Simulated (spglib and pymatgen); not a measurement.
**Re₃Pt: one structure**

Re$_{3}$Pt: hexagonal, a = 5.5641 Å, b = 5.5641 Å, c = 4.4131 Å, α = 90.00°, β = 90.00°, γ = 120.00°.

Give the spacings of the planes (2 1 -2) and (0 2 -1) and the angle between them.

d(2 1 -2) = 1.405 Å, d(0 2 -1) = 2.115 Å, angle between normals 35.2°; both lie in the zone [324].

Compute d for (-1 3 0) and (-1 2 0) and their interplanar angle.

d(-1 3 0) = 1.821 Å, d(-1 2 0) = 2.782 Å, angle between normals 10.9°; both lie in the zone [001].

Compute d for (231) and (-2 3 1) and their interplanar angle.

d(231) = 1.072 Å, d(-2 3 1) = 1.684 Å, angle between normals 61.2°; both lie in the zone [0 -1 3].

The structure is the DFT-relaxed one (GGA, GGA+U or r2SCAN) of Materials Project entry mp-862589. (spglib and pymatgen; tolerance 0.01 Å.)
